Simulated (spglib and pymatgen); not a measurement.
Space group Im-3m (No. 229); a = b = c = 9.791 Å, α = β = γ = 90.00°

| atom | site | symmetry | x | y | z |
|---|---|---|---|---|---|
| Ca | 12e | 4m.m | 0.0000 | 0.0000 | 0.2556 |
| Ag | 8c | .-3m | 0.2500 | 0.2500 | 0.2500 |
| Ag | 24h | m.m2 | 0.0000 | 0.3470 | 0.3470 |
| N | 2a | m-3m | 0.0000 | 0.0000 | 0.0000 |

Problem. Which reflections appear in the electron diffraction pattern down [112]?

Solution. one of each Friedel pair, out to 0.58 1/Å (kinematic intensities, thin crystal, no double diffraction; above 0.5 % of the strongest):

```
hkl     g (1/Å)  d (Å)  I (%)
------  -------  -----  -----
1 -1 0    0.144  6.923    1.9
2 2 -2    0.354  2.826     30
3 1 -2    0.382  2.617    9.1
1 3 -2    0.382  2.617    9.1
3 -3 0    0.433  2.308    100
4 0 -2    0.457  2.189     18
0 4 -2    0.457  2.189     18
4 -4 0    0.578  1.731    5.5
```

Structure: Materials Project mp-542496, relaxed with DFT. Analysis: spglib and pymatgen, 0.01 Å.
